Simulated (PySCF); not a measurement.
H2I2Si, charge +1, doublet, at the geometry of the source list (a state made from the parent by changing its charge; the spin is typed, not shown lowest) (all electrons, no relativity), with bond 3-1 at 1.8 times its length; CASSCF(5,5)/STO-3G in PySCF.

The PySCF input:
```python
from pyscf import gto, scf, mcscf
import numpy

mol = gto.M(
    atom='''
Si    0.004700   -0.257900    0.007200
I     2.012000    1.152200   -0.004800
I    -3.596380    2.304760   -0.101520
H    -0.025200   -1.001600    1.248700
H     0.004500   -1.058500   -1.198000
''',
    basis='sto-3g',
    charge=1,
    spin=1,
    verbose=4,
)

mf = scf.ROHF(mol)
mf.kernel()
mc = mcscf.CASSCF(mf, 5, 5)
mc.fix_spin_(ss=0.75)
mc.kernel()
occ = numpy.linalg.eigvalsh(mc.fcisolver.make_rdm1(mc.ci, mc.ncas, mc.nelecas))[::-1]
ss = mc.fcisolver.spin_square(mc.ci, mc.ncas, mc.nelecas)[0]
print('natural occupations', occ.round(4), ' <S^2>', round(ss, 4))
```

Output, abridged:

```
PySCF version 2.14.0

[INPUT] verbose = 4
[INPUT] num. atoms = 5
[INPUT] num. electrons = 121
[INPUT] charge = 1
[INPUT] spin (= nelec alpha-beta = 2S) = 1
[INPUT] symmetry False subgroup None
[INPUT] Mole.unit = angstrom
[INPUT] Symbol           X                Y                Z      unit          X                Y                Z       unit  Magmom
[...]
nuclear repulsion = 547.451366725969
number of shells = 29
number of NR pGTOs = 195
number of NR cGTOs = 65
basis = sto-3g
ecp = {}

******** <class 'pyscf.scf.rohf.ROHF'> ********
method = ROHF
initial guess = minao
damping factor = 0
level_shift factor = 0
DIIS = <class 'pyscf.scf.diis.CDIIS'>
diis_start_cycle = 1
diis_space = 8
diis_damp = 0
SCF conv_tol = 1e-09
SCF conv_tol_grad = None
SCF max_cycles = 50
direct_scf = True
direct_scf_tol = 1e-13
num. doubly occ = 60  num. singly occ = 1
Set gradient conv threshold to 3.16228e-05
init E= -13943.1955327046
[...]
cycle= 1 E= -13987.1637053748  delta_E=  -44  |g|= 0.505  |ddm|= 1.71
[...]
cycle= 2 E= -13984.1013954823  delta_E= 3.06  |g|= 0.623  |ddm|= 4.63
[...]
cycle= 3 E= -13987.5038135789  delta_E= -3.4  |g|= 0.285  |ddm|= 4.85

WARN: HOMO -0.207064310833779 >= LUMO -0.353642826909756

cycle= 4 E= -13987.7532721097  delta_E= -0.249  |g|= 0.0675  |ddm|= 2.56

WARN: HOMO -0.170613997778203 >= LUMO -0.344771953940546

cycle= 5 E= -13987.7604274553  delta_E= -0.00716  |g|= 0.03  |ddm|= 0.213

WARN: HOMO -0.157287593027431 >= LUMO -0.354936241151065

cycle= 6 E= -13987.3001851753  delta_E= 0.46  |g|= 0.301  |ddm|= 2.45

WARN: HOMO -0.172700486786395 >= LUMO -0.346389552778882

cycle= 7 E= -13987.7616297587  delta_E= -0.461  |g|= 0.022  |ddm|= 2.44

WARN: HOMO -0.17384692071431 >= LUMO -0.350162291784205

cycle= 8 E= -13987.7619062542  delta_E= -0.000276  |g|= 0.0194  |ddm|= 0.0525

WARN: HOMO -0.174025286240863 >= LUMO -0.349680536787103

cycle= 9 E= -13987.7631851357  delta_E= -0.00128  |g|= 0.0228  |ddm|= 0.144

WARN: HOMO -0.172352795902067 >= LUMO -0.351149999122925

cycle= 10 E= -13987.7619014244  delta_E= 0.00128  |g|= 0.0164  |ddm|= 0.179

WARN: HOMO -0.167256410133264 >= LUMO -0.355147806853767

cycle= 11 E= -13987.7626297569  delta_E= -0.000728  |g|= 0.0127  |ddm|= 0.107

WARN: HOMO -0.160229909443035 >= LUMO -0.358763484220827

cycle= 12 E= -13987.2954248759  delta_E= 0.467  |g|= 0.311  |ddm|= 2.44
[...]
cycle= 13 E= -13987.5471971742  delta_E= -0.252  |g|= 0.195  |ddm|=  1.8
[...]
cycle= 14 E= -13987.5496954717  delta_E= -0.0025  |g|= 0.195  |ddm|= 0.177

WARN: HOMO -0.16309999802114 >= LUMO -0.35717944860574

cycle= 15 E= -13987.7757417387  delta_E= -0.226  |g|= 0.0478  |ddm|= 2.43

WARN: HOMO -0.166373503874471 >= LUMO -0.351063782817378

cycle= 16 E= -13987.7735769748  delta_E= 0.00216  |g|= 0.0673  |ddm|= 0.159

WARN: HOMO -0.165225127443281 >= LUMO -0.353525359175148

cycle= 17 E= -13987.7746015669  delta_E= -0.00102  |g|= 0.0601  |ddm|= 0.0489

WARN: HOMO -0.164105640505782 >= LUMO -0.355640931654605

cycle= 18 E= -13987.7754244356  delta_E= -0.000823  |g|= 0.0525  |ddm|= 0.0631

WARN: HOMO -0.164274848646775 >= LUMO -0.355542107496392

cycle= 19 E= -13987.7758912957  delta_E= -0.000467  |g|= 0.0466  |ddm|= 0.0495

WARN: HOMO -0.172408121338658 >= LUMO -0.344287886737201

cycle= 20 E= -13987.7761714874  delta_E= -0.00028  |g|= 0.0242  |ddm|= 0.181

WARN: HOMO -0.17283433292549 >= LUMO -0.34415593330962

cycle= 21 E= -13987.775579003  delta_E= 0.000592  |g|= 0.0241  |ddm|= 0.0463

WARN: HOMO -0.177283963402615 >= LUMO -0.335534692953339

cycle= 22 E= -13987.7750974112  delta_E= 0.000482  |g|= 0.0528  |ddm|= 0.369

WARN: HOMO -0.187503990338269 >= LUMO -0.322289656614531

cycle= 23 E= -13987.7773728914  delta_E= -0.00228  |g|= 0.0249  |ddm|= 0.12

WARN: HOMO -0.190125979659708 >= LUMO -0.318906063235312

cycle= 24 E= -13987.7776782257  delta_E= -0.000305  |g|= 0.0185  |ddm|= 0.0562

WARN: HOMO -0.194256050838667 >= LUMO -0.313581677444461

[...]
converged SCF energy = -13987.7780396784
[...]
augmented hessian ah_max_cycle = 30
augmented hessian ah_conv_tol = 1e-12
augmented hessian ah_linear dependence = 1e-14
augmented hessian ah_level shift = 1e-08
augmented hessian ah_start_tol = 2.5
augmented hessian ah_start_cycle = 3
augmented hessian ah_grad_trust_region = 3
kf_trust_region = 3
kf_interval = 4
ci_response_space = 4
ci_grad_trust_region = 3
with_dep4 0
natorb = False
canonicalization = True
sorting_mo_energy = False
ao2mo_level = 2
internal_rotation = False
******** <class 'pyscf.fci.addons.SpinPenaltyFCISolver'> ********
max. cycles = 50
conv_tol = 1e-08
davidson only = True
linear dependence = 1e-12
level shift = 0.001
max iter space = 12
nroots = 1
pspace_size = 400
spin = None
CASCI E = -13987.9040242010  S^2 = 0.7500000
Set conv_tol_grad to 0.000316228
macro iter   1 ( 21 JK    4 micro), CASSCF E = -13987.9175247786  dE = -1.35005776e-02  S^2 = 0.7500000
               |grad[o]|=0.0811  |grad[c]|=0.031  |ddm|=0.119  |maxRot[o]|=0.217
macro iter   2 ( 21 JK    4 micro), CASSCF E = -13987.9218585475  dE = -4.33376893e-03  S^2 = 0.7500000
               |grad[o]|=0.0301  |grad[c]|=0.0155  |ddm|=0.118  |maxRot[o]|=0.168
macro iter   3 ( 21 JK    4 micro), CASSCF E = -13987.9236028958  dE = -1.74434826e-03  S^2 = 0.7500000
               |grad[o]|=0.0145  |grad[c]|=0.0138  |ddm|=0.0911  |maxRot[o]|=0.231
macro iter   4 ( 21 JK    4 micro), CASSCF E = -13987.9240256395  dE = -4.22743746e-04  S^2 = 0.7500000
               |grad[o]|=0.0066  |grad[c]|=0.00259  |ddm|=0.022  |maxRot[o]|=0.285
macro iter   5 ( 20 JK    4 micro), CASSCF E = -13987.9243349695  dE = -3.09329966e-04  S^2 = 0.7500000
               |grad[o]|=0.0055  |grad[c]|=0.00221  |ddm|=0.0291  |maxRot[o]|=0.0623
macro iter   6 ( 21 JK    4 micro), CASSCF E = -13987.9245394606  dE = -2.04491056e-04  S^2 = 0.7500000
               |grad[o]|=0.00459  |grad[c]|=0.00656  |ddm|=0.0163  |maxRot[o]|=0.172
macro iter   7 ( 21 JK    4 micro), CASSCF E = -13987.9253845039  dE = -8.45043303e-04  S^2 = 0.7500000
               |grad[o]|=0.00425  |grad[c]|=0.00511  |ddm|=0.0138  |maxRot[o]|=  0.2
macro iter   8 ( 21 JK    4 micro), CASSCF E = -13987.9304536086  dE = -5.06910479e-03  S^2 = 0.7500000
               |grad[o]|=0.00439  |grad[c]|=0.0117  |ddm|=0.046  |maxRot[o]|=0.301
macro iter   9 ( 21 JK    4 micro), CASSCF E = -13987.9355654936  dE = -5.11188492e-03  S^2 = 0.7500000
               |grad[o]|=0.00953  |grad[c]|= 0.01  |ddm|=0.0138  |maxRot[o]|=0.245
macro iter  10 ( 21 JK    4 micro), CASSCF E = -13987.9401915394  dE = -4.62604584e-03  S^2 = 0.7500000
               |grad[o]|=0.0096  |grad[c]|=0.00618  |ddm|=0.012  |maxRot[o]|=0.244
macro iter  11 ( 19 JK    4 micro), CASSCF E = -13987.9410063547  dE = -8.14815279e-04  S^2 = 0.7500000
               |grad[o]|=0.00661  |grad[c]|=0.00497  |ddm|=0.0235  |maxRot[o]|=0.0618
macro iter  12 ( 16 JK    4 micro), CASSCF E = -13987.9413173625  dE = -3.11007807e-04  S^2 = 0.7500000
               |grad[o]|=0.00359  |grad[c]|=0.00289  |ddm|=0.00691  |maxRot[o]|=0.0494
macro iter  13 ( 14 JK    4 micro), CASSCF E = -13987.9414007602  dE = -8.33977574e-05  S^2 = 0.7500000
               |grad[o]|=0.00169  |grad[c]|=0.000885  |ddm|=0.00737  |maxRot[o]|=0.0294
macro iter  14 ( 16 JK    4 micro), CASSCF E = -13987.9414066318  dE = -5.87152135e-06  S^2 = 0.7500000
               |grad[o]|=0.000465  |grad[c]|=0.000225  |ddm|=0.00207  |maxRot[o]|=0.00865
macro iter  15 (  4 JK    1 micro), CASSCF E = -13987.9414067085  dE = -7.67158781e-08  S^2 = 0.7500000
               |grad[o]|=0.000121  |grad[c]|=8.47e-05  |ddm|=0.000285  |maxRot[o]|=0.00105
1-step CASSCF converged in  15 macro (278 JK  57 micro) steps
CASSCF canonicalization
Density matrix diagonal elements [1.6680624  1.80949748 1.1633782  0.32017874 0.03888318]
CASSCF energy = -13987.9414067085
CASCI E = -13987.9414067085  E(CI) = -5.45913064866545  S^2 = 0.7500000
natural occupations [1.973  1.8907 1.     0.1119 0.0243]  <S^2> 0.75
```
